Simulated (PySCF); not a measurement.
C2H4F2Si, SMILES F/C=C\[SiH2]F. Coordinates come from a TPSSh-D3(BJ)/def2-SVP optimisation. The structure was generated by enumeration; whether it is a known compound was not checked. The values are those of a single conformer.

Computed equilibrium geometry at TPSSh-D3(BJ)/def2-SVP (PySCF confirms it by a frequency run) as a Z-matrix (one conformer of several):
```
C
C 1 1.3336
F 2 1.3461 1 121.10
H 2 1.0942 1 127.40 3 180.00
H 1 1.0949 2 116.62 4 0.05
Si 1 1.8651 5 120.40 2 -179.98
F 6 1.6328 1 106.71 5 -1.38
H 6 1.4835 7 108.02 1 120.44
H 6 1.4836 8 110.17 7 -117.71
```
